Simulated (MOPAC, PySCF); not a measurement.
Isomers of C2H5NO. Gas-phase values, no solvent. One relaxed conformer stands for each flexible species; it need not be the lowest. Strings in code marks are SMILES.

Quantity: vertical ionisation energy (energy after one electron is removed minus that of the parent at the parent's geometry), in eV.

Level 1: B3LYP-D3(BJ)/def2-TZVP (PySCF)
Level 2: PBE-D3(BJ)/def2-TZVP // B3LYP-D3(BJ)/def2-TZVP (PySCF)
Level 3: minus the HOMO energy of HF/STO-3G // B3LYP-D3(BJ)/def2-TZVP (PySCF)
Level 4: minus the HOMO energy of PM3 // B3LYP-D3(BJ)/def2-TZVP (MOPAC)

| species | level 1 | level 2 | level 3 | level 4 |
|---|---|---|---|---|
| `CC(N)=O` | 9.78 | 9.66 | 8.17 | 9.86 |
| `[H]/N=C(\C)O` (N–C–O–H torsion 0°) | 10.38 | 10.22 | 8.56 | 10.61 |
| `[H]/N=C\CO` (N–C–C–O torsion -4°, C–C–O–H torsion -74°) | 10.05 | 9.63 | 9.26 | 10.27 |
| `C=C(N)O` | 8.49 | 8.34 | 6.85 | 9.04 |
